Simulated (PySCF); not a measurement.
Gas-phase reaction: GaBr3 + 2 H = GaBr + 2 HBr

Energies from PySCF (xtb for GFN2), thermal terms from the rigid-rotor harmonic-oscillator model, ideal gas at 1 bar. † marks an energy on the PBE0/def2-TZVP geometry and frequencies; other levels use their own. CCSD(T) freezes the core. Open shells (unrestricted): H (multiplicity 2); the rest are closed-shell singlets. GFN2 has no spin-polarisation term. Br, Ga: all electrons, no relativistic terms. CCSD(T) isn't extrapolated to the basis-set limit.

CCSD(T)/def2-SVP† gives ΔH°(298 K) = -198 kJ.

**Question.** What do GFN2-xTB, PBE0/def2-TZVP, M06-2X/def2-TZVP† give?

**Answer.** GFN2-xTB: -310 kJ; PBE0/def2-TZVP: -200 kJ; M06-2X/def2-TZVP†: -184 kJ. For scale, ΔH°(298 K) is -198 kJ at this level, -219 kJ at ωB97M-V/def2-TZVP†, and runs from -310 to -107 kJ over the 20 levels computed.
